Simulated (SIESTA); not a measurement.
SIESTA 5.4.2, DFT, PBE, numerical atomic orbitals DZP, PseudoDojo PBE standard norm-conserving (rewritten from UPF to PSML): Rb2NbAgS4 (from the phase in space group 70, mp-14636) (S8Rb4Nb2Ag2), 16 atoms, spin-polarised from a ferromagnetic start (1 μB on Nb), ending non-magnetic. Basis and mesh were picked for this test and aren't claimed converged.

- cell = 13.93, 12.42, 7.59 Å; 84.6, 62.6, 32.9°
- task = scf
- k mesh = 4×4×4
- PAO.BasisSize = DZP
- PAO.EnergyShift = 0.01 Ry
- MeshCutoff = 300 Ry
- ElectronicTemperature = 300 K
- MaxSCFIterations = 200
- SCF.DM.Tolerance = 0.0001
- Spin = polarized
- Diag.ParallelOverK = true
- SolutionMethod = diagon (default)
- Diag.Algorithm = Divide-and-Conquer (default)
- SCF.H.Tolerance = 0.001 eV (default)
- k-points (for each spin) = 44
- basis orbitals = 216
- electrons = 148
- real-space mesh = 128×128×128

Settings of this run: SCF.Mixer.Method = Pulay, SCF.Mixer.Weight = 0.02, SCF.Mixer.History = 6, SCF.Mix.First = true, SCF.Mix = Hamiltonian, SCF.Mix.Spin = all, SCF.Mixer.Variant = stable; 2 ranks.

```tsv
iteration	FreeEng (eV)	dDmax	dHmax (eV)
1	-17104.660272	0.392390	31.108302
2	-17117.482471	0.022347	26.800721
3	-17160.416876	0.166869	8.112070
4	-17165.764943	0.091272	1.865138
5	-17158.425382	0.096508	9.027866
6	-17166.729372	0.118821	0.499202
7	-17166.672806	0.009419	0.948698
8	-17166.723691	0.019424	1.158896
9	-17166.741171	0.002476	0.947771
10	-17166.747519	0.012706	0.619644
11	-17166.769739	0.001725	0.287002
12	-17166.777824	0.003253	0.025139
13	-17166.777872	0.000295	0.018594
14	-17166.778125	0.000732	0.028742
15	-17166.778181	0.000282	0.011616
16	-17166.778206	0.000101	0.012562
17	-17166.778224	0.000057	0.012140
18	-17166.778332	0.000477	0.008608
19	-17166.778344	0.000068	0.009094
20	-17166.778366	0.000273	0.006919
21	-17166.778369	0.000018	0.006606
22	-17166.778409	0.000343	0.002223
23	-17166.778411	0.000041	0.001784
24	-17166.778412	0.000046	0.001445
25	-17166.778412	0.000055	0.001343
26	-17166.778413	0.000026	0.001798
27	-17166.778413	0.000045	0.001479
28	-17166.778413	0.000009	0.001447
29	-17166.778414	0.000031	0.001209
30	-17166.778414	0.000038	0.000802
```

It converged after 30 SCF iterations.

Task: Which change of one setting makes this cycle converge in far fewer steps?

Result: Several could match; the one computed here: SCF.Mixer.Weight = 0.25 (13 SCF iterations) or SCF.Mixer.Weight = 0.35 (13 SCF iterations), all else kept. The other changes of this size gave: SCF.Mixer.Weight = 0.05 (19). The first change moves the result by: energy equal as printed, forces (largest component) 0.13 meV/Å, pressure under 0.001 GPa, site moments under 0.001 μB. Counts are of single runs.
